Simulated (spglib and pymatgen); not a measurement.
```cif
data_Ag3Pd2Sr
_chemical_formula_sum 'Sr1 Ag3 Pd2'
_space_group_name_H-M_alt 'P6/mmm'
_space_group_IT_number 191
_space_group_name_Hall '-P 6 2'
_cell_length_a 5.54858
_cell_length_b 5.54858
_cell_length_c 4.55616
_cell_angle_alpha 90.000
_cell_angle_beta 90.000
_cell_angle_gamma 120.000
loop_
_atom_site_label
_atom_site_type_symbol
_atom_site_symmetry_multiplicity
_atom_site_Wyckoff_symbol
_atom_site_fract_x
_atom_site_fract_y
_atom_site_fract_z
_atom_site_occupancy
Sr1 Sr 1 a 0.00000 0.00000 0.00000 1
Ag1 Ag 3 g 0.50000 0.50000 0.50000 1
Pd1 Pd 2 c 0.33333 0.66667 0.00000 1
```

List the strongest reflections for neutron radiation (λ = 1.5401 Å).

Simulated powder pattern, neutron, λ = 1.5401 Å (kinematic, ideal powder, no thermal factors, coherent scattering alone; the 30 strongest lines at most, above 1 %, up to 2θ = 90°):

```json
[
 {"2θ (°)": "18.44", "I/Imax (%)": "7.4", "hkl": "(1 0 -1 0)"},
 {"2θ (°)": "26.94", "I/Imax (%)": "15", "hkl": "(1 0 -1 1)"},
 {"2θ (°)": "32.23", "I/Imax (%)": "18", "hkl": "(1 1 -2 0)"},
 {"2θ (°)": "37.39", "I/Imax (%)": "30", "hkl": "(2 0 -2 0)"},
 {"2θ (°)": "37.93", "I/Imax (%)": "100", "hkl": "(1 1 -2 1)"},
 {"2θ (°)": "39.51", "I/Imax (%)": "34", "hkl": "(0002)"},
 {"2θ (°)": "42.49", "I/Imax (%)": "37", "hkl": "(2 0 -2 1)"},
 {"2θ (°)": "43.94", "I/Imax (%)": "2.9", "hkl": "(1 0 -1 2)"},
 {"2θ (°)": "50.17", "I/Imax (%)": "2.3", "hkl": "(2 1 -3 0)"},
 {"2θ (°)": "51.87", "I/Imax (%)": "16", "hkl": "(1 1 -2 2)"},
 {"2θ (°)": "54.31", "I/Imax (%)": "8.7", "hkl": "(2 1 -3 1)"},
 {"2θ (°)": "55.53", "I/Imax (%)": "30", "hkl": "(2 0 -2 2)"},
 {"2θ (°)": "57.47", "I/Imax (%)": "6.7", "hkl": "(3 0 -3 0)"},
 {"2θ (°)": "61.27", "I/Imax (%)": "45", "hkl": "(3 0 -3 1)"},
 {"2θ (°)": "64.25", "I/Imax (%)": "3.4", "hkl": "(1 0 -1 3)"},
 {"2θ (°)": "65.67", "I/Imax (%)": "3.1", "hkl": "(2 1 -3 2)"},
 {"2θ (°)": "67.44", "I/Imax (%)": "43", "hkl": "(2 2 -4 0)"},
 {"2θ (°)": "70.59", "I/Imax (%)": "1.4", "hkl": "(3 1 -4 0)"},
 {"2θ (°)": "70.63", "I/Imax (%)": "37", "hkl": "(1 1 -2 3)"},
 {"2θ (°)": "71.99", "I/Imax (%)": "9.7", "hkl": "(3 0 -3 2)"},
 {"2θ (°)": "73.72", "I/Imax (%)": "16", "hkl": "(2 0 -2 3)"},
 {"2θ (°)": "74.03", "I/Imax (%)": "5.6", "hkl": "(3 1 -4 1)"},
 {"2θ (°)": "79.73", "I/Imax (%)": "9.2", "hkl": "(4 0 -4 0)"},
 {"2θ (°)": "81.08", "I/Imax (%)": "68", "hkl": "(2 2 -4 2)"},
 {"2θ (°)": "82.74", "I/Imax (%)": "4.9", "hkl": "(2 1 -3 3)"},
 {"2θ (°)": "83.05", "I/Imax (%)": "14", "hkl": "(4 0 -4 1)"},
 {"2θ (°)": "84.04", "I/Imax (%)": "2.3", "hkl": "(3 1 -4 2)"},
 {"2θ (°)": "85.07", "I/Imax (%)": "11", "hkl": "(0004)"},
 {"2θ (°)": "88.02", "I/Imax (%)": "1.1", "hkl": "(1 0 -1 4)"},
 {"2θ (°)": "88.65", "I/Imax (%)": "29", "hkl": "(3 0 -3 3)"}
]
```

Coordinates from mp-1218349 of the Materials Project (computed, not measured). Worked out with spglib and pymatgen to 0.01 Å.
